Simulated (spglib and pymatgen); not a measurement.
An unreduced description of a crystal follows.

```yaml
crystal:
  lattice:
    - [-0.47077, -3.75843, -14.13400]
    - [-0.04516, -11.45642, -7.93763]
    - [-1.70427, -4.49067, 4.03523]
  atoms:
    - { symbol: Pb, position: [0.09148, 0.90341, 0.16613] }
    - { symbol: Pb, position: [0.13122, 0.58283, 0.70587] }
    - { symbol: Pb, position: [0.91206, 0.58283, 0.98671] }
    - { symbol: Pb, position: [0.31064, 0.90341, 0.88529] }
    - { symbol: Se, position: [0.95541, 0.54137, 0.53006] }
    - { symbol: Se, position: [0.26729, 0.94487, 0.34194] }
    - { symbol: Se, position: [0.17079, 0.54137, 0.24544] }
    - { symbol: Se, position: [0.05191, 0.94487, 0.62656] }
```

Problem. Find the space group, the conventional cell and the occupied Wyckoff positions.

Solution. Orthorhombic, point group mmm, Pearson symbol oP8; the primitive cell holds 8 atoms. Sites, in one of the equivalent choices of origin:

Space group Pnma (No. 62); a = 13.220 Å, b = 4.456 Å, c = 4.415 Å, α = 90.00°, β = 90.00°, γ = 90.00°

```csv
atom,site,symmetry,x,y,z
Pb,4c,.m.,0.1404,0.2500,0.0897
Se,4c,.m.,0.3577,0.2500,0.0483
```

Coordinates from mp-1079172 of the Materials Project (computed, not measured). Analysis: spglib and pymatgen, 0.01 Å.
